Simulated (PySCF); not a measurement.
GeHF2Br, SMILES [F][GeH]([Br])[F].

Coordinates come from a B3LYP-D3(BJ)/def2-SVP optimisation. The structure was generated by enumeration, and PubChem lists no compound with its InChIKey, so it may never have been made.

These are TDDFT-PBE/def2-SVPD in PySCF 2.14.0 values and carry that method's errors.

Vertical excitations. The molecule is in vacuum. State labels are in the subgroup Cs.

Q: Estimate the UV-visible absorptions. (The exact figures need the calculation; the answer reports its results.)

A: 
```
state  symmetry  energy (eV)  λ (nm)      f                                                               main pairs
-----  --------  -----------  ------  -----  -----------------------------------------------------------------------
S1           A"         5.74     216  0.008                                                         HOMO−1→LUMO 99 %
S2           A'         5.74     216  0.013                                                           HOMO→LUMO 99 %
S3           A"         6.90     180  0.000                                                        HOMO→LUMO+1 100 %
S4           A'         6.99     177  0.008                                     HOMO−1→LUMO+1 69 %, HOMO−2→LUMO 29 %
S5           A'         7.14     174  0.013                                       HOMO→LUMO+2 67 %, HOMO−2→LUMO 25 %
S6           A"         7.20     172  0.001                                                       HOMO−1→LUMO+2 99 %
S7           A"         7.50     165  0.005                                                         HOMO−3→LUMO 97 %
S8           A'         7.60     163  0.138  HOMO−4→LUMO 41 %, HOMO−2→LUMO 24 %, HOMO→LUMO+2 19 %, HOMO−1→LUMO+1 9 %
S9           A"         7.70     161  0.001                                                         HOMO−5→LUMO 97 %
S10          A'         7.95     156  0.080                                       HOMO→LUMO+3 47 %, HOMO−4→LUMO 28 %
T1           A'         5.25     236      0                                                          HOMO→LUMO 100 %
T2           A"         5.29     234      0                                                        HOMO−1→LUMO 100 %
T3           A'         6.26     198      0                                                         HOMO−2→LUMO 97 %
T4           A'         6.69     185      0                                                       HOMO−1→LUMO+1 95 %
```
Triplets are in the Tamm–Dancoff approximation, which puts them higher than full response would, so one can lie above its singlet here.
